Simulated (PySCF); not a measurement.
Ga(F)2(Me)(OH2) (CH₅F₂GaO), SMILES O.[CH3][Ga]([F])[F] (of its parts, which are bonded in the computed structure), neutral, multiplicity 1.

Coordinates come from a B3LYP-D3(BJ)/def2-SVP optimisation. The structure was generated by enumeration; whether it is a known compound was not checked.

Calculation: HF/def2-TZVP (PySCF).

Symmetry labels are those of the subgroup Cs that the program uses (full group Cs).

Computed valence orbital energies around the gap with their symmetry:
```
orbital  symmetry  energy (eV)
-------  --------  -----------
HOMO−7         A"       -16.51
HOMO−6         A'       -16.16
HOMO−5         A"       -15.80
HOMO−4         A"       -15.55
HOMO−3         A'       -15.43
HOMO−2         A'       -15.18
HOMO−1         A"       -15.15
HOMO           A'       -12.18
LUMO           A'         2.75
LUMO+1         A'         3.37
LUMO+2         A'         4.05
LUMO+3         A"         4.61
```
